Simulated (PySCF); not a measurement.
Gas-phase reaction: SnF₂ + 2 HF + SnH₂ → 2 SnH₂F₂

Computed with PySCF (xtb for GFN2) and rigid-rotor harmonic-oscillator thermochemistry at 1 bar. † marks an energy on the PBE0/def2-TZVP geometry and frequencies; other levels use their own. All species are closed-shell singlets. Sn: scalar-relativistic def2 core potential, no spin-orbit coupling. SnH₂, SnH₂F₂: computed as isolated molecules; such fragments, hydroxides, amides, oligomers or adducts are transient or little studied in the gas. The harmonic model lacks anharmonicity and excited electronic states, which grow with temperature; levels with a mode under 35 cm⁻¹ are left out.

| level | ΔE electronic, kJ | ΔH°(298 K), kJ | ΔS°(298 K), J/K | ΔG°(2500 K), kJ |
|---|---|---|---|---|
| BLYP/def2-TZVP† | -86 | -88 | -275 | 550 |
| GFN2-xTB | 111 | 102 | -259 | 679 |
| HF/def2-TZVP† | -148 | -150 | -275 | 488 |
| M06-2X/def2-TZVP† | -173 | -175 | -275 | 463 |
| PBE0/def2-SVP† | -133 | -136 | -275 | 502 |
| PBE0/def2-TZVP | -135 | -138 | -275 | 501 |
| ωB97M-V/def2-TZVP† | -147 | -149 | -275 | 489 |
ΔH° is lowest at M06-2X/def2-TZVP† and highest at GFN2-xTB. No reference value is set beside these.
